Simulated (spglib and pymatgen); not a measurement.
A powder of Cs2KMnF6 is tetragonal.

Simulated powder pattern, Fe Kα, λ = 1.93735 Å (kinematic, ideal powder, no thermal factors, no anomalous dispersion; the 18 strongest lines at most, above 1 %, up to 2θ = 90°):

| 2θ (°) | I/Imax (%) |
|---|---|
| 20.98 | 5.8 |
| 23.52 | 7.9 |
| 24.63 | 14 |
| 34.32 | 100 |
| 35.12 | 48 |
| 42.70 | 39 |
| 48.11 | 21 |
| 50.51 | 34 |
| 56.43 | 4.8 |
| 60.94 | 19 |
| 62.49 | 33 |
| 72.32 | 22 |
| 74.22 | 9.7 |
| 80.72 | 9.9 |
| 84.38 | 9.8 |
| 84.84 | 9.8 |
| 85.97 | 4.7 |
| 89.61 | 7.8 |

Q: What lattice and cell parameters give these lines?

A: Centring I, a = b = 6.422 Å, c = 9.506 Å, α = β = γ = 90.00°. Lines: 20.98° (101), 23.52° (002), 24.63° (110), 34.32° (112), 35.12° (200), 42.70° (202), 48.11° (004), 50.51° (220), 56.43° (222), 60.94° (204), 62.49° (312), 72.32° (224), 74.22° (400), 80.72° (116), 84.38° (332), 84.84° (420), 85.97° (206), 89.61° (422). The structure behind the pattern has space group I4/mmm (No. 139); the lines alone need not fix it.

Coordinates from mp-560861 of the Materials Project (computed, not measured). By spglib and pymatgen, symprec 0.01 Å.
